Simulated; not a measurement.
System: SiBr3 (charge 0, doublet). It need not be the lowest isomer of its formula. SMILES: Br[Si](Br)Br
Structure (B3LYP-D3(BJ)/def2-TZVP minimum search):
```
Si
Br 1 2.2352
Br 1 2.2352 2 109.89
Br 1 2.2352 2 109.89 3 121.03
```
Charge 0, spin multiplicity 2.

Property: vertical electron affinity (to the singlet state of charge -1; a negative value means that the extra electron is unbound and the number depends on the basis; each state is the SCF solution reached for its spin; the molecule has degenerate orbitals, so one determinant may break the symmetry), in eV. Correlated levels leave the core frozen unless marked. UHF or UKS for open shells. Spin-orbit coupling is left out. The frozen core is the preceding noble-gas configuration, with the filled d and f shells of earlier blocks. Non-relativistic. Anions need diffuse functions: def2-D sets add few. CBS marks a two-point X^-3 extrapolation of the correlation energy; Hartree-Fock from the larger set. The bracket is a focal-point correction in the basis named.

RI-MP2/CBS(def2-TZVPPD,def2-QZVPPD)+[CCSD(T)-MP2]/def2-TZVPPD gives 2.36 eV.

Another calculation gave 2.25 eV. Which level was it?
A. SVWN5/def2-TZVPD
B. wB97X-V/def2-TZVPD
C. r2SCAN/def2-TZVPD

B, wB97X-V/def2-TZVPD. The others give 2.44 (SVWN5), 2.08 (r2SCAN) eV.
